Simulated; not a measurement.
This concerns the energy of the reaction as written. Reaction: S (Fddd) + Mo (bcc) + 1/2 H2 (gas) → cell A. A negative value means that the right-hand side lies lower.

Cell A: a sheet of composition MoHS, 3 atoms, hexagonal cell of 2.98 Å (7.7 Å²), symmetry P3m1 within 0.02 Å, 2.7 Å thick under 16 Å of vacuum, in-plane vectors relaxed; planes from bottom to top: S | Mo | H, its two faces unlike (dipole correction applied); a model cell; partly filled levels (a metallic host or states in the gap) with PBE; spin state with PBE: no moments, k-point mesh 18×18×1.
```xyz
3
Lattice="2.9793 0.0000 0.0000 -1.4896 2.5801 0.0000 0.0000 0.0000 18.6900" Properties=species:S:1:pos:R:3 pbc="T T T"
Mo     0.0000     0.0000     9.6442
S      0.0000     1.7201     8.0374
H      0.0000     1.7201    10.6984
```

Reference: S (Fddd), 32 atoms in the cell, k-point mesh 4×4×4 on the run's own vectors. Conventional cell: a = 10.3211 Å, b = 12.6924 Å, c = 24.3750 Å, α = 90.00°, β = 90.00°, γ = 90.00°.

Reference: Mo (bcc, Im-3m), 1 atom in the cell; spin state with PBE: run without spin, k-point mesh 26×26×26 on the run's own vectors. Conventional cell: a = b = c = 3.1308 Å, α = β = γ = 90.00°.

Reference: an isolated H2 molecule (singlet) in a box of 11 × 11 × 13 Å.

All numbers come from an electronic-structure code, plane waves with PAW, the program's default PAW set, cutoff 420 eV, 500 eV for r2SCAN. The structures are at rest with PBE+D3(BJ); other levels are single points on them. Neutral cells; Fermi-Dirac smearing of at most 0.10 eV in the solids, energies taken to zero width. The lattices are those relaxed with PBE+D3(BJ), so at other levels the solids can be strained, which adds to the spread. Larger cells are relaxed from a start prepared with the learned potential CHGNet, on a coarser mesh till forces fall under 0.03 eV/Å, which some starts already meet. A dispersion term (D3(BJ), or D4 for r2SCAN) was computed beside these levels and is taken off wherever the name lacks it. The PAW files were made for PBE and serve at the other functionals too. Space groups of crystals are read within 0.01 Å. Static lattices, no vibrational contributions. The structures are the rest points that the relaxations reached, not proven lowest. No Hubbard U is applied. Cell A has symmetry P3m1 within 0.02 Å and got no random move, so less symmetric positions, which may lie lower, weren't tried.

Problem. What is the computed value (r2SCAN)?

Solution. -0.41 eV, for S (Fddd) + Mo (bcc) + 1/2 H2 (gas) → cell A.

Problem. What do the other levels give, and how wide is the spread?

Solution. 
```csv
Level,value (eV),less r2SCAN
PBE,-0.43,-0.02
PBE+D3(BJ),-0.13,0.28
r2SCAN+D4,-0.34,0.07
```

The levels shown span 0.30 eV, from PBE (-0.43) to PBE+D3(BJ) (-0.13).
